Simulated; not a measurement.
**Ga2O2 monolayer in a perpendicular field**

Aim: how the Ga2O2 monolayer screens a field along its normal, and what the field does to its bands. A positive field points along +c.

Method: plane-wave DFT, PBE-D3(BJ), built-in PAW.

### 1. Starting point

The cell holds 4 atoms: 2 O and 2 Ga. Its edges and angles: a = 2.980 Å, b = 2.980 Å, c = 39.200 Å, α = 90.0°, β = 90.0°, γ = 120.0°. Vacuum lies along c.

### 2. Relaxation

The starting cell is a guess, so the in-plane lattice and the atoms are relaxed first, with the slab cut off from its images along the normal.

input.yaml reads:

```yaml
crystal:
  lattice:
    - [2.9796, 0.0, 0.0]
    - [-1.4898, 2.5804092931, 0.0]
    - [0.0, 0.0, 39.1998328572]
  atoms:
    - { symbol: O, position: [0.3333333333, 0.6666666667, 0.4477059906] }
    - { symbol: Ga, position: [0.0, 0.0, 0.4688774183] }
    - { symbol: Ga, position: [0.0, 0.0, 0.5311225817] }
    - { symbol: O, position: [0.3333333333, 0.6666666667, 0.5522940094] }
  periodic: [true, true, false]
kpoints:
  mp_grid: { grid: [12, 12, 1] }
hamiltonian:
  xc: pbe
  dispersion: d3bj
scf:
  occupations: { method: fermi_dirac, width: 0.05 }
  convergence: { dr2_threshold: 1.0e-09 }
relax:
  f_tol: 0.004
  max_steps: 90
  cell: {}
output:
  write_potential: true
  write_density: true
  volumetric_format: npy
```

On the command line:

```sh
$ dft run input.yaml --threads 2 --pin off --max-ram 3072MiB --backend cpu --events-out ev --progress --plain --runs-dir out
```

Numbers of over 12 decimals in the logs are rounded to 6 here.

The program printed:

```text
Warning: relax.cell: scf.convergence.dr2_threshold = 1e-9 eV is looser than the 2.01201893027e-10 eV advised for a relaxation that steers and ends on the stress (1e-10 eV for each atom of the cell: 4, times the square of relax.cell.stress_2d_tol = 0.05 N/m over 14.1 Å (the atoms' height at the walk's start and 5 Å past either face), 3.546e-2 GPa, over a crystal's default 0.05). What an SCF threshold leaves in a stress goes as its square root, and in the free energy as the threshold itself, and one threshold admits the most on a small cell: [figures from the program's tests cut] Set scf.convergence.dr2_threshold to 2.01201893027e-10 eV or tighter. [rest of the remark cut]
Engine: dft, aarch64-unknown-linux-gnu
Pseudopotentials: kind: paw
Pseudopotential: O, paw, valence charge 6, recommended cutoff 420 eV (normal), O.paw
Pseudopotential: Ga, paw, valence charge 13, recommended cutoff 420 eV (normal), Ga.paw
Functional definition: PBE
  parameter kappa = 0.804
  parameter beta = 0.066725
  exchange = pbe_x(kappa = kappa, mu = beta*pi^2/3)
  correlation = pbe_c(beta = beta)
Crystal: 4 atoms, lattice volume = 301.391 Å³
Basis set: ecut = 420 eV, 5735 PW (Γ), exchange–correlation on 40×40×540 points (8 copies of the dense FFT grid, shifted against one another)
Bands: 23, of which v1, the nominal top of the filled ones, is band 19 counted from 1 (18 counted from 0)
Symmetry: 12 space group operations
Space group: P-6m2 (ITA 187), of the structure as read, at distance tolerance 6.7e-5 Å
k-points: 19 of 144 (time reversal used)
Non-local potential: O, projectors of the file, l = 0: 2, l = 1: 2, l = 2: 1
Non-local potential: Ga, projectors of the file, l = 0: 2, l = 1: 2, l = 2: 3, l = 3: 1
PAW form: soft (Blöchl's): semilocal exchange-correlation on the pseudo side does not see the compensation charge
PAW one-centre angular grid: O, 110 points (default); XC on 64 Gauss nodes
PAW one-centre angular grid: Ga, 590 points (default); XC on 64 Gauss nodes
Initial density: superposition of atomic densities (neutral atoms: chi_scale 0, normalization atom), corrected by the library's trained network
Initial wavefunctions: pseudopotential atomic-orbital guess
Functional: x = pbe(κ = 0.804, μ = 0.219515), c = pbe(β = 0.066725)
SCF iter   1: F=—  HF=-8702.099847 eV  |F-HF|=—  |Δ(HF+E_count)|=         —  Δρ=3.04e-3  dr2=3.10e-2  ethr=1.77e-3  ⟨swp⟩=11.6  Hψ=3056  notcnv=0
preconditioner: auto → Resta (q_TF=auto, 1.932 Å⁻¹)  ε∞=1.6  [insulator: Δε(μ)=2.368 eV  Ē_g=16.412 eV  σ=0.050 eV  W_gap=1.00  n_scr=24 (ndim 8)  ℏωp=13.2 eV  f_vac=0.817  D(μ)=0.00/eV (n_scr^D=0)  ε∞_Penn≈1.6  vacuum switching on, ρ_ref=2.0e-2 e/Å³]
SCF iter   2: F=—  HF=-8702.097636 eV  |F-HF|=—  |Δ(HF+E_count)|=   2.21e-3  Δρ=2.27e-3  dr2=1.49e-2  ethr=8.15e-5  ⟨swp⟩=3.2  Hψ=1189  notcnv=0
SCF iter   3: F=—  HF=-8702.094658 eV  |F-HF|=—  |Δ(HF+E_count)|=   2.98e-3  Δρ=6.58e-4  dr2=6.59e-4  ethr=3.92e-5  ⟨swp⟩=3.4  Hψ=872  notcnv=0
SCF iter   4: F=—  HF=-8702.095566 eV  |F-HF|=—  |Δ(HF+E_count)|=   9.08e-4  Δρ=6.63e-5  dr2=9.03e-6  ethr=1.73e-6  ⟨swp⟩=4.3  Hψ=1151  notcnv=0
SCF iter   5: F=—  HF=-8702.095563 eV  |F-HF|=—  |Δ(HF+E_count)|=   2.98e-6  Δρ=2.41e-5  dr2=1.30e-6  ethr=2.38e-8  ⟨swp⟩=3.6  Hψ=1200  notcnv=0
SCF iter   6: F=—  HF=-8702.095578 eV  |F-HF|=—  |Δ(HF+E_count)|=   1.50e-5  Δρ=1.24e-5  dr2=2.71e-7  ethr=3.42e-9  ⟨swp⟩=2.5  Hψ=943  notcnv=0
SCF iter   7: F=—  HF=-8702.095578 eV  |F-HF|=—  |Δ(HF+E_count)|=   6.99e-8  Δρ=2.31e-6  dr2=1.09e-8  ethr=7.13e-10  ⟨swp⟩=2.7  Hψ=903  notcnv=0
SCF iter   8: F=-8702.095578 eV  HF=-8702.095578 eV  |F-HF|=4.56e-9  |Δ(HF+E_count)|=   3.31e-8  Δρ=3.55e-7  dr2=2.42e-10  ethr=2.63e-12  ⟨swp⟩=12.7  Hψ=4024  notcnv=0
SCF 1 converged in 8 iterations: F = -8702.095578 eV  dr2 = 2.42e-10
  greatest PAW one-centre occupation: 0.996 electrons in one spin orbital (limit 2), on the Ga atom at site 1 (counted from 0), in its partial waves of l = 2
relax step   1: F+E_penalty+E_count = -8702.09557810 eV  Δ(F+E_penalty+E_count) = +0.000e0 eV  max|allowed force component| = 7.354e-1 eV/Å  Δτ_max = 0.0000 Å  P = +5.945 N/m  Ω = 301.391 Å³  fix = [c, alpha, beta]  reactions: c +0.000 N/m  (8 SCF iters, accepted)
Crystal: 4 atoms, lattice volume = 317.564 Å³
Basis set: ecut = 420 eV, 6167 PW (Γ), exchange–correlation on 40×40×540 points (8 copies of the dense FFT grid, shifted against one another)
Initial density: handed on by an earlier stage of this run
Initial wavefunctions: those handed on with the density
iter 1 solved again at ethr=1.68e-4 eV; its pass at ethr=3.10e-3 eV (dr2=6.39e-2 eV) is discarded
SCF iter   1: F=—  HF=-8702.235806 eV  |F-HF|=—  |Δ(HF+E_count)|=         —  Δρ=3.61e-3  dr2=6.34e-2  ethr=1.68e-4  ⟨swp⟩=2.5  Hψ=3366  notcnv=0
preconditioner: auto → Resta (q_TF=auto, 1.915 Å⁻¹)  ε∞=1.6  [insulator: Δε(μ)=1.883 eV  Ē_g=16.305 eV  σ=0.050 eV  W_gap=1.00  n_scr=22 (ndim 8)  ℏωp=12.8 eV  f_vac=0.820  D(μ)=0.00/eV (n_scr^D=0)  ε∞_Penn≈1.6  vacuum switching on, ρ_ref=1.9e-2 e/Å³]
SCF iter   2: F=—  HF=-8702.219571 eV  |F-HF|=—  |Δ(HF+E_count)|=   1.62e-2  Δρ=2.34e-3  dr2=8.80e-3  ethr=1.67e-4  ⟨swp⟩=3.6  Hψ=783  notcnv=0
SCF iter   3: F=—  HF=-8702.218126 eV  |F-HF|=—  |Δ(HF+E_count)|=   1.45e-3  Δρ=1.02e-3  dr2=2.41e-3  ethr=2.32e-5  ⟨swp⟩=2.9  Hψ=1008  notcnv=0
SCF iter   4: F=—  HF=-8702.217683 eV  |F-HF|=—  |Δ(HF+E_count)|=   4.43e-4  Δρ=3.61e-4  dr2=1.34e-4  ethr=6.35e-6  ⟨swp⟩=2.8  Hψ=729  notcnv=0
SCF iter   5: F=—  HF=-8702.217685 eV  |F-HF|=—  |Δ(HF+E_count)|=   2.87e-6  Δρ=4.15e-5  dr2=4.73e-6  ethr=3.53e-7  ⟨swp⟩=3.2  Hψ=938  notcnv=0
SCF iter   6: F=—  HF=-8702.217709 eV  |F-HF|=—  |Δ(HF+E_count)|=   2.33e-5  Δρ=1.33e-5  dr2=3.84e-7  ethr=1.24e-8  ⟨swp⟩=3.1  Hψ=1022  notcnv=0
SCF iter   7: F=—  HF=-8702.217723 eV  |F-HF|=—  |Δ(HF+E_count)|=   1.43e-5  Δρ=5.29e-6  dr2=1.02e-7  ethr=1.01e-9  ⟨swp⟩=2.9  Hψ=949  notcnv=0
SCF iter   8: F=—  HF=-8702.217723 eV  |F-HF|=—  |Δ(HF+E_count)|=   1.81e-8  Δρ=9.37e-7  dr2=1.62e-9  ethr=2.69e-10  ⟨swp⟩=2.9  Hψ=861  notcnv=0
SCF iter   9: F=-8702.217723 eV  HF=-8702.217723 eV  |F-HF|=1.31e-10  |Δ(HF+E_count)|=   4.58e-9  Δρ=2.76e-7  dr2=2.55e-10  ethr=2.63e-12  ⟨swp⟩=11.7  Hψ=3602  notcnv=0
SCF 2 converged in 9 iterations: F = -8702.217723 eV  dr2 = 2.55e-10
relax step   2: F+E_penalty+E_count = -8702.21772299 eV  Δ(F+E_penalty+E_count) = -1.221e-1 eV  max|allowed force component| = 4.080e-2 eV/Å  Δτ_max = 0.0602 Å  P = +1.452 N/m  Ω = 317.564 Å³  energy of the carried Pulay correction = -8.877e-3 eV  fix = [c, alpha, beta]  reactions: c +0.000 N/m  (9 SCF iters, accepted)
[...]
SCF iter   7: F=—  HF=-8702.220335 eV  |F-HF|=—  |Δ(HF+E_count)|=   1.24e-8  Δρ=7.54e-7  dr2=1.59e-9  ethr=1.32e-10  ⟨swp⟩=3.1  Hψ=876  notcnv=0
SCF iter   8: F=-8702.220335 eV  HF=-8702.220335 eV  |F-HF|=1.82e-12  |Δ(HF+E_count)|=  3.35e-10  Δρ=1.72e-7  dr2=5.94e-11  ethr=2.63e-12  ⟨swp⟩=10.6  Hψ=3397  notcnv=0
SCF 3 converged in 8 iterations: F = -8702.220335 eV  dr2 = 5.94e-11
  greatest PAW one-centre occupation: 0.996 electrons in one spin orbital (limit 2), on the Ga atom at site 2 (counted from 0), in its partial waves of l = 2
relax step   3: F+E_penalty+E_count = -8702.22033548 eV  Δ(F+E_penalty+E_count) = -2.612e-3 eV  max|allowed force component| = 1.548e-2 eV/Å  Δτ_max = 0.0055 Å  P = +0.157 N/m  Ω = 321.142 Å³  energy of the carried Pulay correction = -1.078e-2 eV  fix = [c, alpha, beta]  reactions: c +0.000 N/m  (8 SCF iters, accepted)
[...]
relax step   4: F+E_penalty+E_count = -8702.22018228 eV  Δ(F+E_penalty+E_count) = +1.532e-4 eV  max|allowed force component| = 7.721e-4 eV/Å  Δτ_max = 0.0007 Å  P = +0.001 N/m  Ω = 321.525 Å³  energy of the carried Pulay correction = -1.098e-2 eV  fix = [c, alpha, beta]  reactions: c +0.000 N/m  (6 SCF iters, accepted)
[...]
relax step   5: F+E_penalty+E_count = -8702.23638839 eV  Δ(F+E_penalty+E_count) = -1.621e-2 eV  max|allowed force component| = 3.897e-3 eV/Å  Δτ_max = 0.0000 Å  P = +0.374 N/m  Ω = 321.525 Å³  fix = [c, alpha, beta]  reactions: c +0.000 N/m  stress off target by 3.74e-1 N/m on what of the cell is left free  SCF on the basis re-selected at this cell (its energy is not comparable with the rows above)  (8 SCF iters)
[...]
relax step   6: F+E_penalty+E_count = -8702.23611723 eV  Δ(F+E_penalty+E_count) = +2.712e-4 eV  max|allowed force component| = 1.319e-3 eV/Å  Δτ_max = 0.0025 Å  P = +0.025 N/m  Ω = 322.640 Å³  energy of the carried Pulay correction = -6.113e-4 eV  fix = [c, alpha, beta]  reactions: c +0.000 N/m  (6 SCF iters, accepted)
iter 1 solved again at ethr=1.61e-7 eV; its pass at ethr=3.10e-3 eV (dr2=6.11e-5 eV) is discarded
SCF iter   1: F=—  HF=-8702.234459 eV  |F-HF|=—  |Δ(HF+E_count)|=         —  Δρ=7.92e-5  dr2=4.77e-7  ethr=1.61e-7  ⟨swp⟩=5.4  Hψ=4743  notcnv=0
preconditioner: auto → Resta (q_TF=auto, 1.910 Å⁻¹)  ε∞=1.6  [insulator: Δε(μ)=1.704 eV  Ē_g=16.187 eV  σ=0.050 eV  W_gap=1.00  n_scr=22 (ndim 8)  ℏωp=12.7 eV  f_vac=0.820  D(μ)=0.00/eV (n_scr^D=0)  ε∞_Penn≈1.6  vacuum switching on, ρ_ref=1.9e-2 e/Å³]
SCF iter   2: F=—  HF=-8702.235874 eV  |F-HF|=—  |Δ(HF+E_count)|=   1.41e-3  Δρ=3.97e-5  dr2=1.45e-7  ethr=1.26e-9  ⟨swp⟩=3.8  Hψ=1177  notcnv=0
SCF iter   3: F=—  HF=-8702.236681 eV  |F-HF|=—  |Δ(HF+E_count)|=   8.07e-4  Δρ=8.99e-6  dr2=1.16e-7  ethr=3.82e-10  ⟨swp⟩=3.3  Hψ=994  notcnv=0
SCF iter   4: F=—  HF=-8702.236762 eV  |F-HF|=—  |Δ(HF+E_count)|=   8.04e-5  Δρ=9.57e-7  dr2=1.40e-9  ethr=3.05e-10  ⟨swp⟩=3.9  Hψ=1077  notcnv=0
iter 5 met the thresholds in force, and the SCF goes on: an eigenvalue changes by 2.94 meV, over its tolerance of 1.10 meV (output.eigenvalues, Limitations)
SCF iter   5: F=-8702.236764 eV  HF=-8702.236763 eV  |F-HF|=3.79e-7  |Δ(HF+E_count)|=   1.74e-6  Δρ=2.72e-7  dr2=1.63e-10  ethr=2.63e-12  ⟨swp⟩=17.3  Hψ=4043  notcnv=0
iter 6 met the thresholds in force, and the SCF goes on: an eigenvalue changes by 2.41 meV, over its tolerance of 1.01 meV (output.eigenvalues, Limitations)
SCF iter   6: F=-8702.236764 eV  HF=-8702.236764 eV  |F-HF|=5.44e-8  |Δ(HF+E_count)|=   3.25e-7  Δρ=6.64e-8  dr2=7.65e-12  ethr=1.00e-12  ⟨swp⟩=8.0  Hψ=3058  notcnv=0
Mixer restart at iter 6: flushing history
SCF iter   7: F=-8702.236764 eV  HF=-8702.236764 eV  |F-HF|=1.16e-10  |Δ(HF+E_count)|=   5.44e-8  Δρ=5.94e-8  dr2=1.50e-11  ethr=1.00e-12  ⟨swp⟩=8.3  Hψ=2729  notcnv=0
SCF 7 converged in 7 iterations: F = -8702.236764 eV  dr2 = 1.50e-11
relax step   7: F+E_penalty+E_count = -8702.23676368 eV  Δ(F+E_penalty+E_count) = -6.465e-4 eV  max|allowed force component| = 1.407e-3 eV/Å  Δτ_max = 0.0000 Å  P = +0.030 N/m  Ω = 322.640 Å³  fix = [c, alpha, beta]  reactions: c +0.000 N/m  stress off target by 2.97e-2 N/m on what of the cell is left free  SCF on the basis re-selected at this cell (its energy is not comparable with the rows above)  (7 SCF iters)
basis re-selected at this cell: Δ(F+E_penalty+E_count) = -6.465e-4 eV, ΔP = +0.005 N/m vs the last step (what re-selecting the basis moved, of the pressure what is left beyond the Pulay correction that the steps carried, after the strain that the cell walked since its last selection, with what the two solves' SCF thresholds leave and, on support functions, any second-order correction that the steps lacked; it is no m [...]
WARN: The output density's exchange-correlation potential varies sharply where the density is thin. Do not read a vacuum level from v_tot or v_xc, or from such a field of the output density. On a cell that repeats whose density bears no net charge and no dipole along the vacuum's axis use v_es (v_loc + v_h of the components); under efield.dipole_correction with no amplitude use v_es + v_field, which holds any externa [...]
SCF converged after 7 iterations
an eigenvalue changed by more than its tolerance at an iteration that met the thresholds in force, so the SCF went on 2 times, its first undamped step at iteration 6: the last check found none over its tolerance
Free energy (F): -8702.236764 eV
Harris-Foulkes:  -8702.236764 eV  (|F-HF|=1.16e-10)
Internal energy: -8702.236764 eV  (E = F + TS)
E sigma→0 (E₀):  -8702.236764 eV
Fermi energy:    -6.051267 eV
--- Per-component energies (eV) ---
  E_band       = -652.302750
  E_kinetic    = 580.193874
  E_local      = -131216.906634  (includes V_loc(G=0)·N_el)
  E_nonlocal   = 952.777932
  E_hartree    = 65119.933408
  E_xc         = -283.547052
  E_vxc        = -301.699564  (∫ρ·V_xc dr)
  E_paw        = -4301.280200  (= ΣΔE_a)
  E_vpaw       = -906.540069  (= ΣTr[D̂ρ^β])
  E_aug_tail   = 0.004654  (compensation charges beyond the density's cutoff)
  E_ewald      = 60447.134529
  E_disp       = -0.547275  (pairwise vdW)
  E_smearing   = -0.000000  (= −TS)
  E_closure    = 0.000000  (closes the sum)
  Σ components = -8702.236764   (vs F -8702.236764, Δ=0.00e0)
--- Forces (eV/Å), atoms counted from 1 ---
  atom   1  O     -0.00000000     0.00000000    -0.00122954
  atom   2  Ga     0.00000000     0.00000000     0.00140703
  atom   3  Ga     0.00000000     0.00000000    -0.00140703
  atom   4  O     -0.00000000     0.00000000     0.00122954
  max |Σ_I F_I| component: 1.85e-16 eV/Å
--- 2D stress c σ (N/m, compression-positive) ---
        0.029726       0.000000       0.000000
       -0.000000       0.029726       0.000000
        0.000000       0.000000       0.000000
  P = ½ c Tr σ = 0.0297 N/m
--- Band table (eV; the first three rows and the last of 19) ---
  k-point 0: bands = [... 15 lower, -8.9309, -8.8927, -8.8927, -7.5638, -5.2916, -2.3699, -0.3022, -0.1760]
  k-point 1: bands = [... 15 lower, -9.2475, -9.0098, -8.9653, -7.4256, -4.8939, -2.0949, -0.1770, -0.0246]
  k-point 2: bands = [... 15 lower, -9.6937, -9.2209, -9.1595, -7.2220, -4.0433, -1.4840, 0.1837, 0.4280]
  k-point 18: bands = [... 15 lower, -11.5812, -9.4943, -9.0490, -6.9955, -3.2501, -1.2823, -0.2654, 0.9725]
  the weakly bound empty levels are not read free of the cell's end (no_gap_told)
--- Relaxed structure (5 steps of the walk, 5 accepted, 2 SCFs on fresh bases) ---
  F+E_penalty+E_count = -8702.23676368 eV   max|allowed force component| = 1.407e-3 eV/Å   (the final SCF, on the basis selected at the relaxed cell)
  cell:  # Å, volume = 322.6404 Å³
    - [3.082847, 0, 0.0]
    - [-1.541423, 2.669824, 0.0]
    - [0.0, 0.0, 39.1998328572]
  atoms:
    - { symbol: O, position: [0.333333, 0.666667, 0.449365] }
    - { symbol: Ga, position: [0.0, -3.700743415524894e-17, 0.468218] }
    - { symbol: Ga, position: [0.0, -3.700743415524894e-17, 0.531782] }
    - { symbol: O, position: [0.333333, 0.666667, 0.550635] }
```

Run time: 64 s. Hardware: 2 threads of Arm Neoverse V1, shared host; peak memory 0.54 GiB; 2.1 min of CPU time.

Step by step:

| step | energy less that of the first step (eV) | largest force component (eV/Å) | volume (Å³) |
| --- | --- | --- | --- |
| 1 | 0.0000 | 0.7354 | 301.39 |
| 2 | -0.1221 | 0.0408 | 317.56 |
| 3 | -0.1248 | 0.0155 | 321.14 |
| 4 | -0.1246 | 0.0008 | 321.53 |
| 5* | -0.1408 | 0.0039 | 321.53 |
| 6 | -0.1405 | 0.0013 | 322.64 |
| 7* | -0.1412 | 0.0014 | 322.64 |

Relaxation steps marked * repeat the geometry before them on a plane-wave basis chosen anew for their cell, so energy and pressure can jump there.

The run keeps the 12 symmetry operations that it works with, so distortions that break them were not tested.

```csv
cell as run,before,after,change
a (Å),2.980,3.083,+3.5 %
b (Å),2.980,3.083,+3.5 %
```

The atoms that moved most (Å, along periodic axes as changes of fractional coordinates times the final cell, across vacuum about the mean position):

```csv
atom,dx,dy,dz,length
O4,0.000,0.000,-0.065,0.065
O1,0.000,0.000,0.065,0.065
Ga3,0.000,0.000,0.026,0.026
Ga2,0.000,0.000,-0.026,0.026
```

Final coordinates:

```xyz
4
Lattice="3.0828 0.0000 0.0000 -1.5414 2.6698 0.0000 0.0000 0.0000 39.1998" Properties=species:S:1:pos:R:3
O     0.0000    1.7799   17.6150
Ga    0.0000    0.0000   18.3541
Ga    0.0000    0.0000   20.8457
O     0.0000    1.7799   21.5848
```

The lattice constant a goes from 2.980 to 3.083 Å.

(Continued in part 2 of 2.)

[Logs are printed without paths, hosts, clocks, repeated set-up lines and the standing remarks that a program may print on its own settings, such as how far it seeks lower states.]

[Hosts, paths, dates, database ids (printed as entryN), source tags and the programs' standing remarks are cut or masked in the printed files.]

[Maps of the electrostatic potential energy from the program leave out the sawtooth potential of an applied field or a dipole correction, so their vacuum need not be flat; planar profiles and work functions include it.]
